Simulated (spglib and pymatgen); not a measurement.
Space group Fd-3m, origin choice 1 (No. 227); a = b = c = 6.895 Å, α = β = γ = 90.00°

| atom | site | symmetry | x | y | z |
|---|---|---|---|---|---|
| Sc | 8b | -43m | 0.5000 | 0.5000 | 0.5000 |
| Co | 16c | .-3m | 0.1250 | 0.1250 | 0.1250 |

### Question
Generate every atomic position in the conventional cell.

### Answer
24 atoms, in fractional coordinates:

| atom | x | y | z |
|---|---|---|---|
| Sc | 0.0000 | 0.0000 | 0.5000 |
| Sc | 0.0000 | 0.5000 | 0.0000 |
| Sc | 0.2500 | 0.2500 | 0.7500 |
| Sc | 0.2500 | 0.7500 | 0.2500 |
| Sc | 0.5000 | 0.0000 | 0.0000 |
| Sc | 0.5000 | 0.5000 | 0.5000 |
| Sc | 0.7500 | 0.2500 | 0.2500 |
| Sc | 0.7500 | 0.7500 | 0.7500 |
| Co | 0.1250 | 0.1250 | 0.1250 |
| Co | 0.1250 | 0.3750 | 0.3750 |
| Co | 0.1250 | 0.6250 | 0.6250 |
| Co | 0.1250 | 0.8750 | 0.8750 |
| Co | 0.3750 | 0.1250 | 0.3750 |
| Co | 0.3750 | 0.3750 | 0.1250 |
| Co | 0.3750 | 0.6250 | 0.8750 |
| Co | 0.3750 | 0.8750 | 0.6250 |
| Co | 0.6250 | 0.1250 | 0.6250 |
| Co | 0.6250 | 0.3750 | 0.8750 |
| Co | 0.6250 | 0.6250 | 0.1250 |
| Co | 0.6250 | 0.8750 | 0.3750 |
| Co | 0.8750 | 0.1250 | 0.8750 |
| Co | 0.8750 | 0.3750 | 0.6250 |
| Co | 0.8750 | 0.6250 | 0.3750 |
| Co | 0.8750 | 0.8750 | 0.1250 |

The structure is the DFT-relaxed one (GGA, GGA+U or r2SCAN) of Materials Project entry mp-253. Worked out with spglib and pymatgen to 0.01 Å.
